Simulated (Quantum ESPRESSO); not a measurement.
Output of a Quantum ESPRESSO run (abridged):

```
     G-vector sticks info
     --------------------
     sticks:   dense  smooth     PW     G-vecs:    dense   smooth      PW
     Sum        1765     885    277                38869    13811    2401

     bravais-lattice index     =            6
     lattice parameter (alat)  =       8.3386  a.u.
     unit-cell volume          =     402.4385 (a.u.)^3
     number of atoms/cell      =            6
     number of atomic types    =            2
     number of electrons       =        56.00
     number of Kohn-Sham states=           34
     kinetic-energy cutoff     =      40.0000  Ry
     charge density cutoff     =     320.0000  Ry
     scf convergence threshold =      1.0E-11
     mixing beta               =       0.7000
     number of iterations used =            8  plain     mixing
     Exchange-correlation= SLA  PW   PBE  PBE
                           (   1   4   3   4   0   0   0)

     crystal axes: (cart. coord. in units of alat)
               a(1) = (   1.000000   0.000000   0.000000 )
               a(2) = (   0.000000   1.000000   0.000000 )
               a(3) = (   0.000000   0.000000   0.694108 )

     reciprocal axes: (cart. coord. in units 2 pi/alat)
               b(1) = (  1.000000  0.000000  0.000000 )
               b(2) = (  0.000000  1.000000  0.000000 )
               b(3) = (  0.000000  0.000000  1.440698 )

     ./ru_pbe_v1.2.uspp.F.UPF
     Pseudo is Ultrasoft + core correction, Zval = 16.0
     Using radial grid of  967 points,  6 beta functions with:
     Q(r) pseudized with  8 coefficients,  rinner =    1.300   1.300   1.300
                                                       1.300   1.300

     ./o_pbe_v1.2.uspp.F.UPF
     Pseudo is Ultrasoft + core correction, Zval =  6.0
     Using radial grid of  737 points,  5 beta functions with:
     Q(r) pseudized with  8 coefficients,  rinner =    0.900   0.900   0.900
                                                       0.900   0.900

     atomic species   valence    mass     pseudopotential
     Ru               16.00   101.07000     Ru( 1.00)
     O                 6.00    15.99900     O ( 1.00)

     16 Sym. Ops., with inversion, found ( 8 have fractional translation)

   Cartesian axes

     site n.     atom                  positions (alat units)
         1        Ru     tau(   1) = (   0.5000000   0.5000000   0.3470541  )
         2        Ru     tau(   2) = (   0.0000000   0.0000000   0.0000000  )
         3        O      tau(   3) = (   0.8054400   0.1945600   0.3470541  )
         4        O      tau(   4) = (   0.1945600   0.8054400   0.3470541  )
         5        O      tau(   5) = (   0.3054400   0.3054400   0.0000000  )
         6        O      tau(   6) = (   0.6945600   0.6945600   0.0000000  )

     number of k points=    50  Marzari-Vanderbilt smearing, width (Ry)=  0.0200
                       cart. coord. in units 2pi/alat
        k(    1) = (   0.0000000   0.0000000   0.0000000), wk =   0.0061728
        k(    2) = (   0.0000000   0.0000000   0.1600775), wk =   0.0123457
        k(    3) = (   0.0000000   0.0000000   0.3201550), wk =   0.0123457
   [... 47 lines left out ...]

     Dense  grid:    38869 G-vectors     FFT dimensions: (  48,  48,  36)

     Smooth grid:    13811 G-vectors     FFT dimensions: (  36,  36,  24)

     Initial potential from superposition of free atoms

     starting charge      54.0000, renormalised to      56.0000

     negative rho (up, down):  1.537E-01 0.000E+00

     Self-consistent Calculation

     iteration #  1     ecut=    40.00 Ry     beta= 0.70
     Davidson diagonalization with overlap
     ethr =  1.00E-02,  avg # of iterations =  2.0

     negative rho (up, down):  1.554E-01 0.000E+00

     total energy              =    -515.79359832 Ry
     estimated scf accuracy    <       3.13178816 Ry

     iteration #  2     ecut=    40.00 Ry     beta= 0.70
     Davidson diagonalization with overlap
     ethr =  5.59E-03,  avg # of iterations =  2.5

     negative rho (up, down):  1.554E-01 0.000E+00

     total energy              =    -514.77758304 Ry
     estimated scf accuracy    <      15.98803388 Ry

     iteration #  3     ecut=    40.00 Ry     beta= 0.70
     Davidson diagonalization with overlap
     ethr =  5.59E-03,  avg # of iterations =  2.0

     negative rho (up, down):  1.561E-01 0.000E+00

     total energy              =    -517.53894800 Ry
     estimated scf accuracy    <       0.15510828 Ry

   [... 7 blocks of this kind left out ...]

     iteration # 11     ecut=    40.00 Ry     beta= 0.70
     Davidson diagonalization with overlap
     ethr =  9.15E-13,  avg # of iterations =  2.0

     negative rho (up, down):  1.576E-01 0.000E+00

     total energy              =    -517.56380093 Ry
     estimated scf accuracy    <          1.4E-11 Ry

     iteration # 12     ecut=    40.00 Ry     beta= 0.70
     Davidson diagonalization with overlap
     ethr =  1.00E-13,  avg # of iterations =  1.2

     negative rho (up, down):  1.576E-01 0.000E+00

     End of self-consistent calculation

          k = 0.0000 0.0000 0.0000 (  1735 PWs)   bands (ev):

   -59.3704 -59.3612 -29.6826 -29.6826 -29.2261 -29.2261 -29.2185 -29.1850
    -6.4476  -5.3459  -4.2122  -4.2122   5.2192   5.4030   6.4422   6.9621
     6.9621   9.6863   9.7296   9.7296  11.2215  11.6769  11.6769  12.2263
    12.5518  12.6965  12.7799  12.7799  13.2834  16.0363  16.1151  19.0709
    19.0709  20.5231

          k = 0.0000 0.0000 0.1601 (  1727 PWs)   bands (ev):

   -59.3685 -59.3599 -29.6803 -29.6803 -29.2439 -29.2221 -29.2221 -29.2126
    -6.3275  -5.2770  -4.2884  -4.2884   5.3510   5.5798   6.5777   7.0108
     7.0108   9.2961   9.8659   9.8659  10.5924  11.1580  11.1580  12.0484
    12.7209  13.0012  13.2969  13.2969  13.3362  15.9927  16.3015  18.7898
    18.7898  20.4278

   [... 48 blocks of this kind left out ...]

     the Fermi energy is    14.2033 ev

!    total energy              =    -517.56380093 Ry
     estimated scf accuracy    <          3.2E-12 Ry
     smearing contrib. (-TS)   =       0.00373401 Ry
     internal energy E=F+TS    =    -517.56753494 Ry

     The total energy is F=E-TS. E is the sum of the following terms:
     one-electron contribution =    -155.15625977 Ry
     hartree contribution      =     111.85389506 Ry
     xc contribution           =     -81.03960705 Ry
     ewald contribution        =    -393.22556318 Ry

     convergence has been achieved in  12 iterations

     negative rho (up, down):  1.576E-01 0.000E+00

     Forces acting on atoms (cartesian axes, Ry/au):

     atom    1 type  1   force =     0.00000000    0.00000000    0.00000000
     atom    2 type  1   force =     0.00000000    0.00000000    0.00000000
     atom    3 type  2   force =     0.00065112   -0.00065112   -0.00000000
     atom    4 type  2   force =    -0.00065112    0.00065112    0.00000000
     atom    5 type  2   force =     0.00065112    0.00065112    0.00000000
     atom    6 type  2   force =    -0.00065112   -0.00065112    0.00000000

     Total force =     0.001842     Total SCF correction =     0.000000

     negative rho (up, down):  1.576E-01 0.000E+00
          total   stress  (Ry/bohr**3)                   (kbar)     P=      207.80
   0.00134077   0.00000000   0.00000000          197.23        0.00        0.00
   0.00000000   0.00134077   0.00000000            0.00      197.23        0.00
   0.00000000   0.00000000   0.00155614            0.00        0.00      228.92

   JOB DONE.
```

**Question.** Reconstruct the input of this run.

**Answer.** Other spellings and defaults could give the same log, and not every line can be read from it. The input that was run (DFT, PBE, plane waves, GBRV 1.5 ultrasoft (PBE) pseudopotentials):

```fortran
&control
  calculation = 'scf'
  prefix = 'run'
  outdir = './out'
  pseudo_dir = './'
  tprnfor = .true.
  tstress = .true.
/
&system
  ibrav = 6
  A = 4.4125730000
  C = 3.0628030000
  nat = 6
  ntyp = 2
  ecutwfc = 40
  ecutrho = 320
  occupations = 'smearing'
  smearing = 'cold'
  degauss = 0.019992
/
&electrons
  conv_thr = 1.0e-11
/
ATOMIC_SPECIES
Ru   101.0700  ru_pbe_v1.2.uspp.F.UPF
O     15.9990  o_pbe_v1.2.uspp.F.UPF
ATOMIC_POSITIONS crystal
Ru    0.5000000000    0.5000000000    0.5000000000
Ru    0.0000000000    0.0000000000    0.0000000000
O     0.8054400000    0.1945600000    0.5000000000
O     0.1945600000    0.8054400000    0.5000000000
O     0.3054400000    0.3054400000    0.0000000000
O     0.6945600000    0.6945600000    0.0000000000
K_POINTS automatic
6 6 9  0 0 0
```

The starting cell comes from a database of computed structures (which also holds hypothetical and non-ambient phases and stackings), without a prior relaxation at this level. Its lattice was rescaled by a random factor within 2.5 % of one. Spin polarisation is off. With a pressure of about 21 GPa the cell is away from its equilibrium volume at this level.
